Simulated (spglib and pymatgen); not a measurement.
The cell below is in an arbitrary setting: basis, origin, orientation and order of atoms are not standard.

```cif
data_La6Tl10
_chemical_formula_sum 'La6 Tl10'
_space_group_name_H-M_alt 'P 1'
_space_group_IT_number 1
_cell_length_a 12.62877
_cell_length_b 6.91980
_cell_length_c 12.62877
_cell_angle_alpha 97.032
_cell_angle_beta 129.248
_cell_angle_gamma 123.226
loop_
_space_group_symop_operation_xyz
  'x, y, z'
loop_
_atom_site_label
_atom_site_type_symbol
_atom_site_fract_x
_atom_site_fract_y
_atom_site_fract_z
_atom_site_occupancy
La1 La 0.66597 0.27041 0.14137 1
La2 La 0.57786 0.74783 0.30326 1
La3 La 0.07786 0.24783 0.30326 1
La4 La 0.89339 0.22525 0.86879 1
La5 La 0.98150 0.74783 0.70690 1
La6 La 0.48150 0.24783 0.70690 1
Tl1 Tl 0.53554 0.56601 0.01094 1
Tl2 Tl 0.52449 0.48745 0.49989 1
Tl3 Tl 0.09200 0.56601 0.56740 1
Tl4 Tl 0.13994 0.41327 0.81026 1
Tl5 Tl 0.52978 0.80311 0.81026 1
Tl6 Tl 0.03487 0.00821 0.51027 1
Tl7 Tl 0.41942 0.08239 0.19990 1
Tl8 Tl 0.46736 0.92965 0.44276 1
Tl9 Tl 0.02958 0.69255 0.19990 1
Tl10 Tl 0.02382 0.92965 0.99922 1
```

### Question
Find the space group, the conventional cell and the occupied Wyckoff positions.

### Answer
Orthorhombic, point group mmm, Pearson symbol oS32; the primitive cell holds 16 atoms. Sites, in one of the equivalent choices of origin:

Space group Cmcm (No. 63); a = 10.824 Å, b = 8.624 Å, c = 10.564 Å, α = β = γ = 90.00°

| atom | site | symmetry | x | y | z |
|---|---|---|---|---|---|
| La | 4c | m2m | 0.0000 | 0.6363 | 0.2500 |
| La | 8e | 2.. | 0.2018 | 0.0000 | 0.0000 |
| Tl | 4c | m2m | 0.0000 | 0.0052 | 0.2500 |
| Tl | 8f | m.. | 0.0000 | 0.3052 | 0.0551 |
| Tl | 8g | ..m | 0.2218 | 0.2841 | 0.2500 |

Structure: Materials Project mp-1106000, relaxed with DFT. Worked out with spglib and pymatgen to 0.01 Å.
